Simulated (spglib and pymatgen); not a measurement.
## La(Fe2B)6 structure problem

La(Fe2B)6: trigonal, a = 9.5934 Å, b = 9.5934 Å, c = 7.4961 Å, α = 90.00°, β = 90.00°, γ = 120.00°.

Give the spacings of the planes (0 -1 1) and (3 -1 -1) and the angle between them.

d(0 -1 1) = 5.566 Å, d(3 -1 -1) = 2.896 Å, angle between normals 113.8°; both lie in the zone [233].

Give the spacings of the planes (0 -1 2) and (-1 3 -1) and the angle between them.

d(0 -1 2) = 3.416 Å, d(-1 3 -1) = 2.896 Å, angle between normals 135.3°; both lie in the zone [-5 -2 -1].

Give the spacings of the planes (3 -1 2) and (112) and the angle between them.

d(3 -1 2) = 2.407 Å, d(112) = 2.953 Å, angle between normals 35.4°; both lie in the zone [-1 -1 1].

Coordinates from mp-1188975 of the Materials Project (computed, not measured). Analysis: spglib and pymatgen, 0.01 Å.
